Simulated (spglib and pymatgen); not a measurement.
```cif
data_C4Eu8I9N7
_chemical_formula_sum 'Eu8 C4 I9 N7'
_space_group_name_H-M_alt 'P3m1'
_space_group_IT_number 156
_space_group_name_Hall 'P 3 -2"'
_cell_length_a 10.61886
_cell_length_b 10.61886
_cell_length_c 7.79692
_cell_angle_alpha 90.000
_cell_angle_beta 90.000
_cell_angle_gamma 120.000
loop_
_atom_site_label
_atom_site_type_symbol
_atom_site_symmetry_multiplicity
_atom_site_Wyckoff_symbol
_atom_site_fract_x
_atom_site_fract_y
_atom_site_fract_z
_atom_site_occupancy
Eu1 Eu 3 d 0.06883 0.53442 0.14050 1
Eu2 Eu 3 d 0.27143 0.13572 0.61070 1
Eu3 Eu 1 b 0.33333 0.66667 0.53490 1
Eu4 Eu 1 a 0.00000 0.00000 0.21190 1
C1 C 1 b 0.33333 0.66667 0.86240 1
C2 C 3 d 0.16578 0.33157 0.38420 1
I1 I 3 d 0.51783 0.03567 0.67260 1
I2 I 3 d 0.13083 0.26167 0.91020 1
I3 I 3 d 0.40633 0.20317 0.21520 1
N1 N 3 d 0.10323 0.20647 0.44310 1
N2 N 1 b 0.33333 0.66667 0.01470 1
N3 N 3 d 0.22838 0.45677 0.32480 1
```

Task: Describe the stacking of atomic layers parallel to (001) and the surface mesh of an ideal cut.

Result: Surface mesh 10.619 Å × 10.619 Å, angle 120.0°, area 97.65 Å². The stacking repeats (up to a lateral shift) every 7.797 Å. Layers (atoms within 0.1 Å grouped), per mesh:

```
layer  height (Å)  atoms  gap to next (Å)
-----  ----------  -----  ---------------
1            0.00      C             0.37
2            0.37     I3             0.81
3            1.19      N             0.98
4            2.17    Eu3             0.58
5            2.74  Eu I3             0.86
6            3.61     N3             0.46
7            4.07     C3             0.46
8            4.53     N3             0.72
9            5.24     Eu             0.59
10           5.83    Eu3             0.48
11           6.32     I3             1.48
```

The structure is the DFT-relaxed one (GGA, GGA+U or r2SCAN) of Materials Project entry mp-684011. By spglib and pymatgen, symprec 0.01 Å.
